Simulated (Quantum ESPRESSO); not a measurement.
Field gradients of Cs$_{2}$AlInCl$_{6}$ from the PAW reconstruction of the field gradient on a scalar-relativistic PBE ground state (a modified build of Quantum ESPRESSO, JTH datasets), 25 Ha, k-mesh 4×4×4 through Γ:

```yaml
crystal:
  lattice:
    - [0.00000, 5.43900, 5.43900]
    - [5.43900, 0.00000, 5.43900]
    - [5.43900, 5.43900, 0.00000]
  atoms:
    - { symbol: Cs, position: [0.75000, 0.75000, 0.75000] }
    - { symbol: Cs, position: [0.25000, 0.25000, 0.25000] }
    - { symbol: Al, position: [0.00000, 0.00000, 0.00000] }
    - { symbol: In, position: [0.50000, 0.50000, 0.50000] }
    - { symbol: Cl, position: [0.78297, 0.21703, 0.21703] }
    - { symbol: Cl, position: [0.21703, 0.78297, 0.78297] }
    - { symbol: Cl, position: [0.21703, 0.78297, 0.21703] }
    - { symbol: Cl, position: [0.78297, 0.21703, 0.78297] }
    - { symbol: Cl, position: [0.21703, 0.21703, 0.78297] }
    - { symbol: Cl, position: [0.78297, 0.78297, 0.21703] }
```
Geometry: a computed entry of the Materials Project; it was not checked against measured cells. It is Cs2AlInCl6 in Fm-3m; whether this form has been observed was not checked. Stability against distortions was not tested.

Vzz is the sum of three terms, each taken along its main axis: the smooth valence density, the ions (nucleus and frozen core) with the augmentation charges of all other spheres, and the all-electron minus smooth density in the atom's own sphere. The split hangs on the datasets.  Cores are frozen. Against all-electron runs on small test molecules, this scheme's |Vzz| missed by −3 to −9 % on Cl.

```tsv
site	smooth valence density	ions and other spheres	own sphere	Vzz (a.u.)
Cl (atoms 5, 6, 7, 8, 9, 10)	-0.053	0.146	…	…
```

Task: Complete the blanks.

Result: 
- Cl (atoms 5, 6, 7, 8, 9, 10), own sphere: 1.167
- Cl (atoms 5, 6, 7, 8, 9, 10), Vzz (a.u.): 1.260
